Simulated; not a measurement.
# (KCl)1(SrS)2 [001] superlattice, started as rocksalt type: phonons and vibrational spectra, part 2 of 3

How does (KCl)1(SrS)2 [001] superlattice, started as rocksalt type vibrate, and is this structure a minimum?

DFT PBEsol, scalar-relativistic, plane waves, PAW.

So far: Set-up; Bringing the structure to rest.

The structure was built from a prototype and need not be the compound's stable phase.

### 2. Bringing the structure to rest (continued)

Valence density in the ac plane of the conventional cell at fractional y = 0.000, with atoms of Cl and K and S and Sr within 0.2 Å of it. It is the smooth field of the valence electrons, not physical close to the nuclei.

Ten even steps from '_' (0.0 e/Å³) to '@' (3.6 e/Å³), each cell a mean:
```
%%**::________________..==##
____________________________
..________________________..
..::::..______________..::::
::::::..______________..::::
..________________________..
::..____________________....
++**==..______________::++**
++++::________________..==++
____________________________
....______________________..
::==--..______________::==--
----::..______________..----
____________________________
....______________________..
++**--..______________::++**
++++--..______________::==**
..________________________..
....____________________....
..::::..______________..::::
::::....______________..::::
____________________________
....______________________..
@@%%--..______________::++@@
```
Columns run along a (4.2 Å), rows up along c (18.3 Å), edges of the conventional cell, whose origin can differ from the input's. Atoms in or near the plane, at fractional coordinates: Cl at (0.00, 0.50), K at (0.00, 0.00), S at (0.00, 0.17), S at (0.00, 0.83), Sr at (0.00, 0.67), Sr at (0.00, 0.33).

In this step the volume went from 28.51 to 27.43 Å³/atom.

### 3. Tight relaxation

Phonons need a cell at rest on their own settings, so the relaxation is repeated with tight tolerances on forces and stress on the k mesh and occupations of the first response run.

input.yaml

```yaml
crystal:
  lattice:
    - [2.9992341056, 2.9992341056, 0.0]
    - [-2.9992341056, 2.9992341056, 0.0]
    - [2.9992341056, 0.0, 9.1473851759]
  atoms:
    - { symbol: Cl, position: [0.5, 0.5, 0.0] }
    - { symbol: K, position: [0.0, 0.0, 0.0] }
    - { symbol: S, position: [0.8303315113, 0.1696684887, 0.3393369775] }
    - { symbol: S, position: [0.1696684887, 0.8303315113, 0.6606630225] }
    - { symbol: Sr, position: [0.3302933918, 0.6697066082, 0.3394132163] }
    - { symbol: Sr, position: [0.6697066082, 0.3302933918, 0.6605867837] }
kpoints:
  mp_grid: { grid: [8, 8, 8] }
hamiltonian:
  xc: pbesol
scf:
  occupations: { method: fixed }
output:
  forces: true
  stress: true
  eigenvalues: true
  write_density: true
  write_potential: true
  elf: true
  volumetric_format: npy
relax:
  adjacent_minimum: "off"
  f_tol: 0.001
  max_steps: 60
  cell: { stress_tol: 0.01 }
```

Run with:

```
$ dft run input.yaml --threads 8 --pin off --max-ram 14336MiB --backend cpu --events-out ev --progress --plain --runs-dir out
```

Numbers of over 12 decimals in the logs are rounded to 6 here.

The log of the run:

```text
[...]
Crystal: 6 atoms, lattice volume = 164.569 Å³
Basis set: ecut = 420 eV, 3199 PW (Γ), exchange–correlation on 60×60×144 points (8 copies of the dense FFT grid, shifted against one another)
Bands: 30, of which v1, the nominal top of the filled ones, is band 24 counted from 1 (23 counted from 0)
Symmetry: 16 space group operations
[...]
k-points: 59 of 512
[...]
cell:  # Å, volume = 164.6078 Å³
    - [2.998891, 2.998891, 0.0]
    - [-2.998891, 2.998891, 0.0]
    - [2.998891, 0, 9.151640]
  atoms:
    - { symbol: Cl, position: [0.500000, 0.500000, 0] }
    - { symbol: K, position: [0, 0, 0] }
    - { symbol: S, position: [0.830293, 0.169707, 0.339413] }
    - { symbol: S, position: [0.169707, 0.830293, 0.660587] }
    - { symbol: Sr, position: [0.330265, 0.669735, 0.339470] }
    - { symbol: Sr, position: [0.669735, 0.330265, 0.660530] }
[key lines of the parts left out:]
SCF converged after 5 iterations
Free energy (F): -11343.438167 eV
Fermi energy:    5.025648 eV
P = ⅓ Tr σ = -0.0002 GPa (-0.002 kbar)
```

Wall time 64 s (8 threads of Arm Neoverse N1, shared host); peak memory 0.75 GiB; 3.5 min of CPU time.

Little changed from the start: no atom moved by 0.005 Å and no cell edge by 0.1 %.

Numbers from this step:

```
pressure : -1.85e-4 GPa
```

Electrostatic potential energy in the ac plane of the conventional cell at fractional y = 0.000, with atoms of Cl and K and S and Sr within 0.2 Å of it. With pseudopotentials it is smooth inside the atoms' cores, unlike the true potential.

Ten even steps from '_' (-60 eV) to '@' (10 eV), each cell a mean:
```
--==##%%@@@@@@@@@@@@@@%%++==
@@@@@@@@@@@@@@@@@@@@@@@@@@@@
%%@@@@@@@@@@@@@@@@@@@@@@@@@@
++==**@@@@@@@@@@@@@@@@%%++==
++++##@@@@@@@@@@@@@@@@%%++==
@@@@@@@@@@@@@@@@@@@@@@@@@@@@
**##%%@@@@@@@@@@@@@@@@%%%%##
____--##@@@@@@@@@@@@%%**..__
..::++%%@@@@@@@@@@@@%%##--..
%%%%@@@@@@@@@@@@@@@@@@@@@@%%
%%%%@@@@@@@@@@@@@@@@@@@@@@%%
::--**@@@@@@@@@@@@@@@@%%==::
--==##@@@@@@@@@@@@@@@@%%++--
@@@@@@@@@@@@@@@@@@@@@@@@@@@@
##%%%%@@@@@@@@@@@@@@@@@@%%##
__..==##@@@@@@@@@@@@%%**::__
__..==%%@@@@@@@@@@@@%%**::__
%%%%@@@@@@@@@@@@@@@@@@@@%%%%
%%%%@@@@@@@@@@@@@@@@@@@@@@%%
++==**%%@@@@@@@@@@@@@@##++==
++++##@@@@@@@@@@@@@@@@%%**++
@@@@@@@@@@@@@@@@@@@@@@@@@@@@
%%%%@@@@@@@@@@@@@@@@@@@@@@%%
::--**%%@@@@@@@@@@@@@@##++--
```
Columns run along a (4.2 Å; values clipped at the 3rd and 97th percentile), rows up along c (18.3 Å), edges of the conventional cell, whose origin can differ from the input's. Atoms in or near the plane, at fractional coordinates: Cl at (0.00, 0.50), K at (0.00, 0.00), S at (0.00, 0.17), S at (0.00, 0.83), Sr at (0.00, 0.67), Sr at (0.00, 0.33).

ELF in the ac plane of the conventional cell at fractional y = 0.000, with atoms of Cl and K and S and Sr within 0.2 Å of it. It is the smooth field of the valence electrons, not physical close to the nuclei.

Values, 24 rows by 14 columns, each cell a mean:
```
0.80 0.83 0.77 0.50 0.13 0.02 0.01 0.01 0.01 0.04 0.29 0.66 0.82 0.82
0.30 0.25 0.17 0.08 0.04 0.02 0.01 0.01 0.02 0.03 0.05 0.12 0.21 0.28
0.72 0.71 0.67 0.60 0.45 0.22 0.07 0.04 0.12 0.33 0.53 0.64 0.69 0.71
0.41 0.64 0.83 0.83 0.72 0.43 0.13 0.07 0.24 0.58 0.79 0.85 0.78 0.51
0.46 0.67 0.83 0.82 0.69 0.40 0.12 0.07 0.22 0.55 0.77 0.84 0.78 0.55
0.62 0.61 0.57 0.48 0.33 0.15 0.06 0.04 0.09 0.23 0.41 0.53 0.59 0.62
0.53 0.47 0.33 0.14 0.04 0.03 0.04 0.04 0.03 0.03 0.07 0.22 0.41 0.51
0.37 0.67 0.82 0.60 0.17 0.04 0.05 0.06 0.04 0.06 0.35 0.76 0.80 0.52
0.66 0.78 0.76 0.47 0.12 0.03 0.05 0.06 0.04 0.05 0.26 0.64 0.80 0.71
0.31 0.26 0.15 0.06 0.02 0.02 0.03 0.03 0.02 0.02 0.03 0.10 0.21 0.29
0.71 0.69 0.63 0.49 0.29 0.10 0.02 0.01 0.04 0.17 0.39 0.56 0.66 0.70
0.56 0.75 0.85 0.82 0.65 0.30 0.05 0.02 0.13 0.47 0.75 0.85 0.83 0.66
0.70 0.80 0.85 0.79 0.60 0.26 0.04 0.02 0.11 0.43 0.71 0.83 0.84 0.75
0.55 0.53 0.46 0.34 0.18 0.06 0.02 0.01 0.03 0.11 0.26 0.41 0.50 0.54
0.47 0.41 0.27 0.11 0.03 0.02 0.03 0.04 0.03 0.02 0.05 0.17 0.34 0.44
0.50 0.71 0.81 0.56 0.16 0.04 0.05 0.06 0.04 0.06 0.32 0.73 0.81 0.60
0.54 0.74 0.79 0.53 0.14 0.03 0.05 0.06 0.04 0.05 0.29 0.69 0.80 0.63
0.40 0.34 0.23 0.11 0.05 0.04 0.04 0.04 0.03 0.04 0.07 0.16 0.29 0.38
0.76 0.75 0.71 0.62 0.45 0.22 0.07 0.05 0.12 0.32 0.54 0.67 0.73 0.75
0.29 0.56 0.81 0.83 0.72 0.43 0.13 0.07 0.24 0.58 0.79 0.85 0.74 0.40
0.59 0.74 0.84 0.82 0.69 0.40 0.12 0.07 0.23 0.55 0.77 0.84 0.81 0.65
0.56 0.55 0.52 0.45 0.33 0.16 0.05 0.03 0.09 0.24 0.39 0.49 0.53 0.55
0.45 0.40 0.28 0.12 0.03 0.01 0.01 0.01 0.01 0.02 0.06 0.19 0.34 0.43
0.74 0.83 0.83 0.59 0.18 0.02 0.01 0.01 0.01 0.05 0.35 0.74 0.85 0.79
```
Columns run along a (4.2 Å), rows up along c (18.3 Å), edges of the conventional cell, whose origin can differ from the input's. Atoms in or near the plane, at fractional coordinates: Cl at (0.00, 0.50), K at (0.00, 0.00), S at (0.00, 0.17), S at (0.00, 0.83), Sr at (0.00, 0.67), Sr at (0.00, 0.33).

Valence density in the ac plane of the conventional cell at fractional y = 0.000, with atoms of Cl and K and S and Sr within 0.2 Å of it. It is the smooth field of the valence electrons, not physical close to the nuclei.

Ten even steps from '0' (0.0 e/Å³) to '9' (3.6 e/Å³), each cell a mean:
```
86200000000147
00000000000000
10000000000001
12210000000122
22210000000122
10000000000001
21000000000011
56410000000256
55200000000145
00000000000000
11000000000001
24310000000243
33210000000133
00000000000000
11000000000001
56310000000256
55310000000246
10000000000001
11000000000011
12210000000122
22110000000122
00000000000000
11000000000001
98310000000259
```
Columns run along a (4.2 Å), rows up along c (18.3 Å), edges of the conventional cell, whose origin can differ from the input's. Atoms in or near the plane, at fractional coordinates: Cl at (0.00, 0.50), K at (0.00, 0.00), S at (0.00, 0.17), S at (0.00, 0.83), Sr at (0.00, 0.67), Sr at (0.00, 0.33).

The largest force component left is 0.35 meV/Å and the pressure is 0.000 GPa, within the tolerances set. The cell now holds 27.43 Å³/atom.

(Continued in part 3 of 3.)

[Logs are printed without paths, hosts, clocks, repeated set-up lines and the standing remarks that a program may print on its own settings, such as how far it seeks lower states.]

[Hosts, paths, dates, database ids (printed as entryN), source tags and the programs' standing remarks are cut or masked in the printed files.]
